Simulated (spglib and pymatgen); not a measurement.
SrPd$_{5}$ in P6/mmm

Space group P6/mmm (No. 191); a = 5.4273 Å, b = 5.4273 Å, c = 4.3833 Å, α = 90.00°, β = 90.00°, γ = 120.00°

```csv
atom,site,symmetry,x,y,z
Sr,1a,6/mmm,0.0000,0.0000,0.0000
Pd,2c,-6m2,0.3333,0.6667,0.0000
Pd,3g,mmm,0.5000,0.5000,0.5000
```

### Question
What layers does a cut along (101) meet, and what is the surface unit cell?

### Answer
Surface mesh 5.427 Å × 6.976 Å, angle 112.9°, area 34.88 Å². The stacking repeats (up to a lateral shift) every 3.206 Å. Layers (atoms within 0.1 Å grouped), per mesh:

```
layer  height (Å)   atoms  gap to next (Å)
-----  ----------  ------  ---------------
1            0.00  Pd2 Sr             1.07
2            1.07      Pd             0.53
3            1.60      Pd             0.53
4            2.14      Pd             1.07
```

The structure is the DFT-relaxed one (GGA, GGA+U or r2SCAN) of Materials Project entry mp-1260. (spglib and pymatgen; tolerance 0.01 Å.)
